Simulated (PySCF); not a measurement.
Gas-phase reaction: HF + C3H8 → CHF + 2 CH4

Computed with PySCF and rigid-rotor harmonic-oscillator thermochemistry at 1 bar. † marks an energy on the PBE0/def2-TZVP geometry and frequencies; other levels use their own. CCSD(T) freezes the core. 6-31G* has spherical d functions here. All species are closed-shell singlets. CHF: computed as isolated molecules; such fragments, hydroxides, amides, oligomers or adducts are transient or little studied in the gas. CCSD(T) isn't extrapolated to the basis-set limit; its ΔH°(298 K) is 362.8 kJ in def2-SVP and 368.6 kJ in def2-TZVPP. The harmonic model lacks anharmonicity and excited electronic states, which grow with temperature; levels with a mode under 35 cm⁻¹ are left out. Internal rotation in C3H8 is treated as a harmonic vibration of one conformer, which makes the entropy rough.

| level | ΔE electronic, kJ | ΔH°(298 K), kJ | ΔS°(298 K), J/K | ΔG°(2500 K), kJ |
|---|---|---|---|---|
| CCSD(T)/def2-SVP† | 385 | 363 | 153 | 11 |
| CCSD(T)/def2-TZVPP† | 390 | 369 | 153 | 17 |
| HF/6-31G* | 319 | 297 | 155 | -62 |
| HF/def2-TZVP† | 333 | 312 | 153 | -40 |
| M06-2X/def2-TZVP† | 392 | 370 | 153 | 18 |
| ωB97X-V/def2-TZVP† | 387 | 365 | 153 | 13 |
ΔH° is lowest at HF/6-31G* and highest at M06-2X/def2-TZVP†. No reference value is set beside these.
